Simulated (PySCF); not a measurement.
Gas-phase reaction: SiCl2F2 + 2 ClF ⇌ SiF4 + 4 Cl

Computed with PySCF and rigid-rotor harmonic-oscillator thermochemistry at 1 bar. † marks an energy on the PBE0/def2-TZVP geometry and frequencies. MP2 and CCSD(T) freeze the core. Open shells (unrestricted): Cl (multiplicity 2); the rest are closed-shell singlets. Spin-orbit splitting is ignored; it lowers the true energy and changes the entropy of Cl. MP2 isn't extrapolated to the basis-set limit. CCSD(T) isn't extrapolated to the basis-set limit.

```tsv
level	ΔH°(298 K), kJ
BLYP/def2-TZVP†	138
CCSD(T)/def2-SVP†	(withheld)
HF/def2-TZVP†	-237
MP2/def2-SVP†	(withheld)
MP2/def2-TZVPP†	112
```

**Question.** Fill in the missing entries.

**Answer.** 
- CCSD(T)/def2-SVP†, ΔH°(298 K), kJ: 25
- MP2/def2-SVP†, ΔH°(298 K), kJ: 34
